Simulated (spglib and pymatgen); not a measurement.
KCaNd(PO₄)₂ in P6₄

Space group P6₄ (No. 172); a = b = 7.091 Å, c = 12.901 Å, α = β = 90.00°, γ = 120.00°

| atom | site | symmetry | x | y | z |
|---|---|---|---|---|---|
| K | 3a | 2.. | 0.0000 | 0.0000 | 0.2472 |
| Ca | 3b | 2.. | 0.5000 | 0.5000 | 0.1648 |
| Nd | 3b | 2.. | 0.5000 | 0.5000 | 0.6685 |
| P | 3b | 2.. | 0.5000 | 0.5000 | 0.4191 |
| P | 3b | 2.. | 0.5000 | 0.5000 | 0.9147 |
| O | 6c | 1 | 0.1342 | 0.6972 | 0.0132 |
| O | 6c | 1 | 0.4389 | 0.1355 | 0.1747 |
| O | 6c | 1 | 0.6979 | 0.1343 | 0.3202 |
| O | 6c | 1 | 0.1354 | 0.4394 | 0.1599 |

Generate every atomic position in the conventional cell.

39 atoms, in fractional coordinates:

| atom | x | y | z |
|---|---|---|---|
| K | 0.0000 | 0.0000 | 0.2472 |
| K | 0.0000 | 0.0000 | 0.5805 |
| K | 0.0000 | 0.0000 | 0.9139 |
| Ca | 0.0000 | 0.5000 | 0.8315 |
| Ca | 0.5000 | 0.0000 | 0.4981 |
| Ca | 0.5000 | 0.5000 | 0.1648 |
| Nd | 0.0000 | 0.5000 | 0.3352 |
| Nd | 0.5000 | 0.0000 | 0.0018 |
| Nd | 0.5000 | 0.5000 | 0.6685 |
| P | 0.0000 | 0.5000 | 0.0858 |
| P | 0.5000 | 0.0000 | 0.7524 |
| P | 0.5000 | 0.5000 | 0.4191 |
| P | 0.0000 | 0.5000 | 0.5814 |
| P | 0.5000 | 0.0000 | 0.2480 |
| P | 0.5000 | 0.5000 | 0.9147 |
| O | 0.1342 | 0.6972 | 0.0132 |
| O | 0.3028 | 0.4370 | 0.3465 |
| O | 0.4370 | 0.1342 | 0.6799 |
| O | 0.5630 | 0.8658 | 0.6799 |
| O | 0.6972 | 0.5630 | 0.3465 |
| O | 0.8658 | 0.3028 | 0.0132 |
| O | 0.1355 | 0.6966 | 0.5080 |
| O | 0.3034 | 0.4389 | 0.8414 |
| O | 0.4389 | 0.1355 | 0.1747 |
| O | 0.5611 | 0.8645 | 0.1747 |
| O | 0.6966 | 0.5611 | 0.8414 |
| O | 0.8645 | 0.3034 | 0.5080 |
| O | 0.1343 | 0.4364 | 0.6535 |
| O | 0.3021 | 0.8657 | 0.3202 |
| O | 0.4364 | 0.3021 | 0.9869 |
| O | 0.5636 | 0.6979 | 0.9869 |
| O | 0.6979 | 0.1343 | 0.3202 |
| O | 0.8657 | 0.5636 | 0.6535 |
| O | 0.1354 | 0.4394 | 0.1599 |
| O | 0.3040 | 0.8646 | 0.8266 |
| O | 0.4394 | 0.3040 | 0.4932 |
| O | 0.5606 | 0.6960 | 0.4932 |
| O | 0.6960 | 0.1354 | 0.8266 |
| O | 0.8646 | 0.5606 | 0.1599 |

The structure is the DFT-relaxed one (GGA, GGA+U or r2SCAN) of Materials Project entry mp-676934. Worked out with spglib and pymatgen to 0.01 Å.
